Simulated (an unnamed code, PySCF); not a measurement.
Spin states of H2Ti (SMILES [TiH2]), each relaxed with B3LYP-D3(BJ)/def2-TZVP.
State 1 (charge 0, multiplicity 3):
```xyz
3

Ti     0.31062     0.08929     0.43831
H      0.06583    -1.53741    -0.17833
H     -0.40961     1.49550    -0.33040
```
State 2 (charge 0, multiplicity 1):
```xyz
3

Ti     0.34937     0.09800     0.49391
H      0.02735    -1.42141    -0.21249
H     -0.40989     1.37079    -0.35185
```

Singlets are restricted, other states unrestricted; no spin–orbit coupling, no relativity up to Kr; see below for the cores. The largest T1 diagnostic is 0.116.

Correlated levels freeze the inner cores; with def2 sets outer-core shells near the valence are correlated too.

Run with the unnamed code; PySCF for the dispersion terms. Values without a source in brackets are computed.

```
level                   energy of the multiplicity-1 state less that of the multiplicity-3 state (kcal/mol)
----------------------  -----------------------------------------------------------------------------------
PBE-D4/def2-TZVPP                                                                                     26.17
BLYP-D4/def2-TZVPP                                                                                    23.52
PBE0-D3(BJ)/def2-TZVPP                                                                                31.32
CAM-B3LYP/def2-TZVPP                                                                                  29.07
wB97X-V/def2-TZVPP                                                                                    27.26
wB97M-V/def2-TZVPP                                                                                    24.12
B2PLYP/def2-TZVPP                                                                                     26.82
CCSD(T)/def2-SVP                                                                                          ?
CCSD(T)/def2-TZVPP                                                                                        ?
```

Problem. What belongs in the gaps?

Solution. 
- CCSD(T)/def2-SVP, energy of the multiplicity-1 state less that of the multiplicity-3 state (kcal/mol): 32.30
- CCSD(T)/def2-TZVPP, energy of the multiplicity-1 state less that of the multiplicity-3 state (kcal/mol): 30.55

Doubts at one or more of the structures used: a restricted determinant that unrestricted orbitals would lower (B2PLYP/def2-TZVPP, CCSD(T)/def2-SVP, CCSD(T)/def2-TZVPP); T1 above 0.05 (CCSD(T)/def2-SVP, CCSD(T)/def2-TZVPP).
